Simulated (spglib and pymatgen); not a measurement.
# Mg3Si4H2O12 structure problem

```
CELL_PARAMETERS angstrom
      5.32832     0.00000     0.00000
      2.65932     4.63225     0.00000
      0.98857     1.39342     9.47049
ATOMIC_POSITIONS crystal
  Mg 0.00000 0.00000 0.00000
  Mg 0.33288 0.33382 0.99991
  Mg 0.66712 0.66618 0.00009
  Si 0.98888 0.24618 0.29103
  Si 0.01112 0.75382 0.70897
  Si 0.32246 0.57962 0.29081
  Si 0.67754 0.42038 0.70919
  H  0.66124 0.93850 0.21339
  H  0.33876 0.06150 0.78661
  O  0.32876 0.63019 0.11783
  O  0.67124 0.36981 0.88217
  O  0.66177 0.96687 0.11101
  O  0.33823 0.03313 0.88899
  O  0.99442 0.29827 0.11808
  O  0.00558 0.70173 0.88192
  O  0.13230 0.89558 0.34828
  O  0.86770 0.10442 0.65172
  O  0.17397 0.37478 0.35003
  O  0.82603 0.62522 0.64997
  O  0.65350 0.41720 0.34978
  O  0.34650 0.58280 0.65022
```

Compute the reciprocal basis b1, b2, b3 (a_i·b_j = 2π δ_ij).

rows in 1/Å:
```
 1.1792  -0.6770  -0.0235
 0.0000   1.3564  -0.1996
 0.0000   0.0000   0.6634
```

Zone volume 1.061 Å⁻³.

Reduce the Γ-centred 10×10×5 Monkhorst–Pack mesh by symmetry and time reversal: how many points are left?

252 of 500.

Coordinates from mp-696497 of the Materials Project (computed, not measured). Worked out with spglib and pymatgen to 0.01 Å.
